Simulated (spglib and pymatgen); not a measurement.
```cif
data_Nb8Ni2Si2
_chemical_formula_sum 'Nb8 Si2 Ni2'
_space_group_name_H-M_alt 'P4/mcc'
_space_group_IT_number 124
_space_group_name_Hall '-P 4 2c'
_cell_length_a 6.25290
_cell_length_b 6.25290
_cell_length_c 4.96940
_cell_angle_alpha 90.000
_cell_angle_beta 90.000
_cell_angle_gamma 90.000
loop_
_atom_site_label
_atom_site_type_symbol
_atom_site_symmetry_multiplicity
_atom_site_Wyckoff_symbol
_atom_site_fract_x
_atom_site_fract_y
_atom_site_fract_z
_atom_site_occupancy
Nb1 Nb 8 m 0.15534 0.33690 0.00000 1
Si1 Si 2 c 0.50000 0.50000 0.25000 1
Ni1 Ni 2 a 0.00000 0.00000 0.25000 1
```

**Question.** Describe the stacking of atomic layers parallel to (100) and the surface mesh of an ideal cut.

**Answer.** Surface mesh 4.969 Å × 6.253 Å, angle 90.0°, area 31.07 Å². The stacking repeats (up to a lateral shift) every 6.253 Å. Layers (atoms within 0.1 Å grouped), per mesh:

```csv
layer,height (Å),atoms,gap to next (Å)
1,0.00,Nb2,1.02
2,1.02,Si2,1.02
3,2.04,Nb2,1.14
4,3.17,Nb2,0.97
5,4.15,Ni2,0.97
6,5.12,Nb2,1.14
```

Structure: Materials Project mp-22396, relaxed with DFT. By spglib and pymatgen, symprec 0.01 Å.
